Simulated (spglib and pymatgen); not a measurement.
Ho(CoB)2 in I4/mmm

Space group I4/mmm (No. 139); a = 3.527 Å, b = 3.527 Å, c = 9.279 Å, α = 90.00°, β = 90.00°, γ = 90.00°

```tsv
atom	site	symmetry	x	y	z
Ho	2a	4/mmm	0.0000	0.0000	0.0000
Co	4d	-4m2	0.0000	0.5000	0.2500
B	4e	4mm	0.0000	0.0000	0.3482
```

### Question
List all atoms of the conventional cell.

### Answer
10 atoms, in fractional coordinates:

```json
[
 {"atom": "Ho", "x": "0.0000", "y": "0.0000", "z": "0.0000"},
 {"atom": "Ho", "x": "0.5000", "y": "0.5000", "z": "0.5000"},
 {"atom": "Co", "x": "0.0000", "y": "0.5000", "z": "0.2500"},
 {"atom": "Co", "x": "0.0000", "y": "0.5000", "z": "0.7500"},
 {"atom": "Co", "x": "0.5000", "y": "0.0000", "z": "0.2500"},
 {"atom": "Co", "x": "0.5000", "y": "0.0000", "z": "0.7500"},
 {"atom": "B", "x": "0.0000", "y": "0.0000", "z": "0.3482"},
 {"atom": "B", "x": "0.0000", "y": "0.0000", "z": "0.6518"},
 {"atom": "B", "x": "0.5000", "y": "0.5000", "z": "0.1518"},
 {"atom": "B", "x": "0.5000", "y": "0.5000", "z": "0.8482"}
]
```

Structure: Materials Project mp-573995, relaxed with DFT. (spglib and pymatgen; tolerance 0.01 Å.)
